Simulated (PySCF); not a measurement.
Gas-phase reaction: B(CH₃)₃ → B + 6 H + 3 CH

Computed with PySCF and rigid-rotor harmonic-oscillator thermochemistry at 1 bar. † marks an energy on the PBE0/def2-TZVP geometry and frequencies. Open shells (unrestricted): B (multiplicity 2, electronic degeneracy 6), H (multiplicity 2), CH (multiplicity 2, electronic degeneracy 4); the rest are closed-shell singlets. Spin-orbit splitting is ignored; it lowers the true energy and changes the entropy of B, CH. B3LYP is the form with VWN-RPA correlation. Methyl groups turn as free rotors in B(CH₃)₃. The harmonic model lacks anharmonicity and excited electronic states, which grow with temperature; levels with a mode under 35 cm⁻¹ are left out. Warning, spin contamination: CH (B3LYP/def2-TZVP†, BLYP/def2-TZVP†, M06-2X/def2-TZVP†, PBE0/def2-QZVP†, r2SCAN/def2-TZVP†).

ΔH° and ΔS° at 298 K: B3LYP/def2-TZVP† 3751 kJ, 1073 J/K; BLYP/def2-TZVP† 3696 kJ, 1073 J/K; M06-2X/def2-TZVP† 3792 kJ, 1073 J/K; PBE0/def2-QZVP† 3811 kJ, 1073 J/K; r2SCAN/def2-TZVP† 3815 kJ, 1073 J/K.

Task: With the heat capacities included, give log10 K (1 bar) at 600, 1200, 1400, 1600, 1800 K from B3LYP/def2-TZVP†, BLYP/def2-TZVP†, M06-2X/def2-TZVP†, PBE0/def2-QZVP†, r2SCAN/def2-TZVP†.

Result: 
```csv
T (K),B3LYP/def2-TZVP†,BLYP/def2-TZVP†,M06-2X/def2-TZVP†,PBE0/def2-QZVP†,r2SCAN/def2-TZVP†
600,-269.2,-264.5,-272.8,-274.5,-274.8
1200,-104.0,-101.6,-105.8,-106.6,-106.8
1400,-80.3,-78.3,-81.8,-82.6,-82.7
1600,-62.5,-60.7,-63.9,-64.5,-64.6
1800,-48.7,-47.1,-49.9,-50.5,-50.6
```
